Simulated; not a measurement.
Worked example: self-consistent single point of a (110) slab of Fe (cut from a parent of space group no. 229; 5 atoms in the cell) in the unnamed code.

Computed with PBE (plane waves, PAW; the unnamed code).

```xyz
5
Lattice="2.4780 0.0000 0.0000 -3.3040 2.3363 0.0000 0.0000 0.0000 22.0932" Properties=species:S:1:pos:R:3 pbc="T T T"
Fe     0.0000     1.7522     7.0000
Fe     1.6520     0.5841     9.0233
Fe     0.0000     1.7522    11.0466
Fe     1.6520     0.5841    13.0699
Fe     0.0000     1.7522    15.0932
```
Moments meant for the start (each program seeds them in its own way; μB, in the order of the atoms Fe Fe Fe Fe Fe): 4.0 4.0 4.0 4.0 4.0.

Reference input (self-consistent single point, DFT, PBE, plane waves, default PAW files): basis.ecutwfc = 420 eV; kpoints.mp_grid.grid = 10 10 1; hamiltonian.xc = pbe; hamiltonian.pseudopotentials = {kind: paw} (the program's default PAW files); magnetization.spin_polarized = true; scf.occupations.method = gaussian; scf.occupations.width = 0.1 eV. This run's input differs from it in these lines:

Input for the unnamed code:
```diff
@@ -15,3 +15,3 @@
   mp_grid:
-    grid: [10, 10, 1]
+    grid: [26, 26, 1]
 hamiltonian:
```

The program printed (abridged):

```
SCF iter   1: F=—  HF=-22400.981570 eV  |F-HF|=—  |Δ(HF+E_count)|=         —  Δρ=1.05e-1 (↑1.05e-1 ↓6.55e-2)  dr2=1.45e1  dr2_m=7.92e0  M=13.305 μB ∫|m|=13.499 μB  β_m=0.30  ethr=3.10e-3  ⟨swp⟩=11.7  Hψ=117504  notcnv=0  defer=349
Mixer restart at iter 1: flushing history
all-band conjugate gradients solve this SCF's bands
preconditioner: auto → LDOS
spin=Collinear: LDOS preconditioning applied to the charge; magnetization (m = ρ↑ − ρ↓) channel mixes plain (no charge-response kernel on spin).
   [... lines left out ...]
SCF iter  13: F=—  HF=-22400.609712 eV  |F-HF|=—  |Δ(HF+E_count)|=   6.61e-8  Δρ=3.75e-6 (↑3.75e-6 ↓1.64e-6)  dr2=2.45e-8  dr2_m=5.30e-9  M=12.294 μB ∫|m|=12.848 μB  β_m=0.76  ethr=1.66e-10  ⟨swp⟩=2.1  Hψ=29343  notcnv=0  defer=2779
SCF iter  14: F=-22400.609712 eV  HF=-22400.609712 eV  |F-HF|=1.12e-8  |Δ(HF+E_count)|=   5.43e-9  Δρ=1.17e-6 (↑1.17e-6 ↓9.10e-7)  dr2=1.18e-8  dr2_m=3.84e-10  M=12.294 μB ∫|m|=12.848 μB  ethr=3.06e-11  ⟨swp⟩=12.9  Hψ=115509  notcnv=0
SCF 1 converged in 14 iterations: F = -22400.609712 eV  dr2 = 1.18e-8
Magnetization: 12.2940 μB (46.1470 up, 33.8530 down)
Absolute magnetization: 12.8481 μB (∫|ρ↑−ρ↓|, with the PAW one-centre terms)
Spin contamination: 0.2300 ħ² per cell (⟨S²⟩ above its minimum at these occupations)
Per-site moments (μB) at R_I (Å): [(2.6399066889526215, 1.0221849541146475), (2.3859362816103427, 1.0221849541146475), (2.318922771921012, 1.0221849541146482), (2.385936281610343, 1.0221849541146475), (2.6399066889526224, 1.0221849541146475)]
Free energy (F): -22400.609712 eV
Internal energy: -22400.577591 eV  (E = F + TS)
E sigma→0 (E₀):  -22400.593652 eV
Entropy (-TS):   -0.032121 eV (-6.424 meV/atom)
Fermi energy:    5.736972 eV
--- Forces (eV/Å), atoms counted from 1 ---
  atom   1  Fe    -0.00000000    -0.00000000     0.19286004
   [... lines left out ...]
  atom   5  Fe     0.00000000    -0.00000000    -0.19286004
--- Stress (GPa, compression-positive) ---
       -3.151024      -0.241124      -0.000000
       -0.241124      -3.321525      -0.000000
       -0.000000      -0.000000      -1.592578
  P = ⅓ Tr σ = -2.6884 GPa (-26.884 kbar)
  The stress holds the Pulay correction. Without it, at fixed plane waves, as pw.x and ABINIT print it: P = -2.7303 GPa
```

The run converged in 14 iterations. 

The starting cell has typed, rounded lattice constants, without a prior relaxation at this level. The slab is cut from that crystal, and its faces are unrelaxed. Its lattice was rescaled by up to half a per cent. The magnetic order is the one reached from the typed start; others were not searched systematically.

These are the values that this program gave, and no reference: magnetic slabs can end in a higher state.

Cost on one core of a shared machine: roughly 4 min.
